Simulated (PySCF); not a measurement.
Gas-phase reaction: GeH4 + 3 Cl ⇌ GeCl3 + 2 H2

Computed with PySCF and rigid-rotor harmonic-oscillator thermochemistry at 1 bar. † marks an energy on the PBE0/def2-TZVP geometry and frequencies; other levels use their own. CCSD(T) freezes the core. Open shells (unrestricted): Cl (multiplicity 2, electronic degeneracy 6), GeCl3 (multiplicity 2); the rest are closed-shell singlets. Spin-orbit splitting is ignored; it lowers the true energy and changes the entropy of Cl. B3LYP is the form with VWN-RPA correlation. Ge: all electrons, no relativistic terms. GeCl3: computed as isolated molecules; such fragments, hydroxides, amides, oligomers or adducts are transient or little studied in the gas. CCSD(T) isn't extrapolated to the basis-set limit. The harmonic model lacks anharmonicity and excited electronic states, which grow with temperature; levels with a mode under 35 cm⁻¹ are left out.

ΔH° and ΔS° at 298 K: B3LYP/def2-TZVP† -667 kJ, -125 J/K; CCSD(T)/def2-SVP† -582 kJ, -125 J/K; HF/def2-TZVP† -469 kJ, -125 J/K; PBE0/def2-TZVP -695 kJ, -125 J/K; r2SCAN/def2-TZVP† -720 kJ, -125 J/K.

Question: With the heat capacities included, give log10 K (1 bar) at 500, 600, 1000, 1800, 2000 K from B3LYP/def2-TZVP†, CCSD(T)/def2-SVP†, HF/def2-TZVP†, PBE0/def2-TZVP, r2SCAN/def2-TZVP†.

Answer: 
```json
[
 {"T (K)": "500", "B3LYP/def2-TZVP†": "63.3", "CCSD(T)/def2-SVP†": "54.4", "HF/def2-TZVP†": "42.6", "PBE0/def2-TZVP": "66.2", "r2SCAN/def2-TZVP†": "68.8"},
 {"T (K)": "600", "B3LYP/def2-TZVP†": "51.8", "CCSD(T)/def2-SVP†": "44.3", "HF/def2-TZVP†": "34.5", "PBE0/def2-TZVP": "54.1", "r2SCAN/def2-TZVP†": "56.4"},
 {"T (K)": "1000", "B3LYP/def2-TZVP†": "28.7", "CCSD(T)/def2-SVP†": "24.3", "HF/def2-TZVP†": "18.4", "PBE0/def2-TZVP": "30.2", "r2SCAN/def2-TZVP†": "31.5"},
 {"T (K)": "1800", "B3LYP/def2-TZVP†": "13.3", "CCSD(T)/def2-SVP†": "10.8", "HF/def2-TZVP†": "7.6", "PBE0/def2-TZVP": "14.1", "r2SCAN/def2-TZVP†": "14.8"},
 {"T (K)": "2000", "B3LYP/def2-TZVP†": "11.3", "CCSD(T)/def2-SVP†": "9.1", "HF/def2-TZVP†": "6.2", "PBE0/def2-TZVP": "12.1", "r2SCAN/def2-TZVP†": "12.7"}
]
```
